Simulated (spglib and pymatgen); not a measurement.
A powder of SrMnO₃ is hexagonal.

Simulated powder pattern, Cu Kα, λ = 1.54184 Å (kinematic, ideal powder, no thermal factors, no anomalous dispersion; the 18 strongest lines at most, above 1 %, up to 2θ = 90°):

| 2θ (°) | I/Imax (%) |
|---|---|
| 27.59 | 26 |
| 32.88 | 64 |
| 33.05 | 100 |
| 38.74 | 13 |
| 40.46 | 7.8 |
| 40.73 | 11 |
| 43.57 | 28 |
| 47.31 | 45 |
| 51.64 | 8.0 |
| 51.81 | 12 |
| 58.92 | 24 |
| 59.02 | 18 |
| 62.69 | 7.3 |
| 62.84 | 7.4 |
| 68.95 | 7.2 |
| 69.33 | 21 |
| 75.74 | 7.7 |
| 78.89 | 10 |

Problem. What lattice and cell parameters give these lines?

Solution. Centring P, a = 5.4214 Å, b = 5.4214 Å, c = 13.3775 Å, α = 90.00°, β = 90.00°, γ = 120.00°. Lines: 27.59° (1 0 -1 3), 32.88° (1 0 -1 4), 33.05° (1 1 -2 0), 38.74° (1 0 -1 5), 40.46° (0006), 40.73° (2 0 -2 2), 43.57° (2 0 -2 3), 47.31° (2 0 -2 4), 51.64° (1 0 -1 7), 51.81° (2 0 -2 5), 58.92° (2 1 -3 4), 59.02° (3 0 -3 0), 62.69° (2 0 -2 7), 62.84° (2 1 -3 5), 68.95° (2 0 -2 8), 69.33° (2 2 -4 0), 75.74° (2 0 -2 9), 78.89° (3 1 -4 4). The structure behind the pattern has space group P6₃/mmc (No. 194); the lines alone need not fix it.

The structure is the DFT-relaxed one (GGA, GGA+U or r2SCAN) of Materials Project entry mp-1193101. Analysis: spglib and pymatgen, 0.01 Å.
